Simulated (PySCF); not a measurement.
## Worked example: oscillator strength and radiative lifetime

CH2ClFOSi, SMILES O=C[Si@H](F)Cl.

Geometry: B3LYP-D3(BJ)/def2-SVP. The structure was generated by enumeration; whether it is a known compound was not checked. Other conformers were not sampled.

TDA-CAM-B3LYP/def2-SVPD run with PySCF puts the first singlet state with f over 0.02 at 7.39 eV (vertical), with the transition dipole (0.343, -0.208, -0.045) in atomic units.

### Question
Find the oscillator strength, the wavelength and the radiative lifetime that this transition would have in vacuum if emission retraced absorption.

### Answer

|μ|² = 0.1629 au, so |μ| = 1.03 D. ΔE = 7.39/27.211 = 0.2716 hartree. f = (2/3) ΔE |μ|² = 0.030 (the program prints 0.029).
λ = 1239.84/7.39 = 168 nm; ν = 59604 cm⁻¹.
Einstein's coefficient A = 0.6670 ν² f s⁻¹ (ν in cm⁻¹) = 7.0e7 s⁻¹, so τ = 1/A = 14 ns. This state is S5; the lower singlets have f = 0.002, 0.004, 0.005, 0.004. The figure is the radiative limit of this one transition; relaxation, internal conversion, crossing to triplets and a medium change what is measured.
